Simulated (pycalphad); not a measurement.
All values are pycalphad results on the COST 507 light-alloy database (1999) (1 atm), not direct measurements. The data set is of 1999 and partly superseded. Amounts are mole fractions of atoms.

Give the equilibrium state of Zn-6.3Al (at.%) at 450 K.

hcp (Zn), fraction 0.939, with 0.46 Al at.%; fcc, fraction 0.061, with 95.4 Al at.%.
